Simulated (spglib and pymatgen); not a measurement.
```cif
data_Ga18Pt4Tm6
_chemical_formula_sum 'Tm6 Ga18 Pt4'
_space_group_name_H-M_alt 'Immm'
_space_group_IT_number 71
_space_group_name_Hall '-I 2 2'
_cell_length_a 4.21602
_cell_length_b 9.89106
_cell_length_c 12.22637
_cell_angle_alpha 90.000
_cell_angle_beta 90.000
_cell_angle_gamma 90.000
loop_
_atom_site_label
_atom_site_type_symbol
_atom_site_symmetry_multiplicity
_atom_site_Wyckoff_symbol
_atom_site_fract_x
_atom_site_fract_y
_atom_site_fract_z
_atom_site_occupancy
Tm1 Tm 2 a 0.00000 0.00000 0.00000 1
Tm2 Tm 4 i 0.00000 0.00000 0.30921 1
Ga1 Ga 2 d 0.00000 0.50000 0.00000 1
Ga2 Ga 8 l 0.00000 0.37116 0.34287 1
Ga3 Ga 8 l 0.00000 0.28325 0.13698 1
Pt1 Pt 4 h 0.00000 0.19727 0.50000 1
```

Task: What layers does a cut along (100) meet, and what is the surface unit cell?

Result: Surface mesh 9.891 Å × 12.226 Å, angle 90.0°, area 120.93 Å². The stacking repeats (up to a lateral shift) every 2.108 Å. Layers (atoms within 0.1 Å grouped), per mesh:

| layer | height (Å) | atoms | gap to next (Å) |
|---|---|---|---|
| 1 | 0.00 | Ga9 Pt2 Tm3 | 2.11 |

The structure is the DFT-relaxed one (GGA, GGA+U or r2SCAN) of Materials Project entry mp-1103880. (spglib and pymatgen; tolerance 0.01 Å.)
